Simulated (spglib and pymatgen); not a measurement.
A powder of La5In3Br is hexagonal.

Simulated powder pattern, Cu Kα, λ = 1.54184 Å (kinematic, ideal powder, no thermal factors, no anomalous dispersion; the 18 strongest lines at most, above 1 %, up to 2θ = 90°):

```json
[
 {"2θ (°)": "25.65", "I/Imax (%)": "10"},
 {"2θ (°)": "27.78", "I/Imax (%)": "8.6"},
 {"2θ (°)": "30.67", "I/Imax (%)": "68"},
 {"2θ (°)": "31.56", "I/Imax (%)": "100"},
 {"2θ (°)": "31.59", "I/Imax (%)": "71"},
 {"2θ (°)": "40.42", "I/Imax (%)": "16"},
 {"2θ (°)": "45.26", "I/Imax (%)": "25"},
 {"2θ (°)": "48.47", "I/Imax (%)": "19"},
 {"2θ (°)": "48.50", "I/Imax (%)": "12"},
 {"2θ (°)": "49.13", "I/Imax (%)": "5.9"},
 {"2θ (°)": "50.35", "I/Imax (%)": "6.5"},
 {"2θ (°)": "52.71", "I/Imax (%)": "10"},
 {"2θ (°)": "55.65", "I/Imax (%)": "6.2"},
 {"2θ (°)": "56.24", "I/Imax (%)": "13"},
 {"2θ (°)": "59.04", "I/Imax (%)": "9.5"},
 {"2θ (°)": "62.29", "I/Imax (%)": "9.5"},
 {"2θ (°)": "62.76", "I/Imax (%)": "19"},
 {"2θ (°)": "84.56", "I/Imax (%)": "6.4"}
]
```

Question: Assign Miller indices and find the cell.

Answer: Centring P, a = b = 9.812 Å, c = 6.946 Å, α = β = 90.00°, γ = 120.00°. Lines: 25.65° (0002), 27.78° (2 1 -3 0), 30.67° (2 1 -3 1), 31.56° (1 1 -2 2), 31.59° (3 0 -3 0), 40.42° (3 1 -4 1), 45.26° (2 2 -4 2), 48.47° (2 1 -3 3), 48.50° (3 2 -5 1), 49.13° (4 1 -5 0), 50.35° (4 0 -4 2), 52.71° (0004), 55.65° (3 1 -4 3), 56.24° (4 1 -5 2), 59.04° (4 2 -6 1), 62.29° (5 1 -6 1), 62.76° (3 0 -3 4), 84.56° (5 3 -8 2)+(7 0 -7 2). The structure behind the pattern has space group P6₃/mcm (No. 193); the lines alone need not fix it.

Coordinates from mp-631961 of the Materials Project (computed, not measured). Analysis: spglib and pymatgen, 0.01 Å.
